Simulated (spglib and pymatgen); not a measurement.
# CeTiGe: one structure

```
CELL_PARAMETERS angstrom
      4.06242     0.00000     0.00000
      0.00000     4.06242     0.00000
      0.00000     0.00000     7.84513
ATOMIC_POSITIONS crystal
  Ce 0.00000 0.50000 0.35451
  Ce 0.50000 0.00000 0.64549
  Ti 0.50000 0.50000 0.00000
  Ti 0.00000 0.00000 0.00000
  Ge 0.50000 0.00000 0.23086
  Ge 0.00000 0.50000 0.76914
```

Problem. Reduce this cell to its standard setting and name the space group.

Solution. Tetragonal, point group 4/mmm, Pearson symbol tP6; the primitive cell holds 6 atoms. Sites, in one of the equivalent choices of origin:

Space group P4/nmm, origin choice 1 (No. 129); a = b = 4.062 Å, c = 7.845 Å, α = β = γ = 90.00°

```csv
atom,site,symmetry,x,y,z
Ce,2c,4mm,0.0000,0.5000,0.3545
Ti,2a,-4m2,0.0000,0.0000,0.0000
Ge,2c,4mm,0.5000,0.0000,0.2309
```

Structure: Materials Project mp-19860, relaxed with DFT. (spglib and pymatgen; tolerance 0.01 Å.)
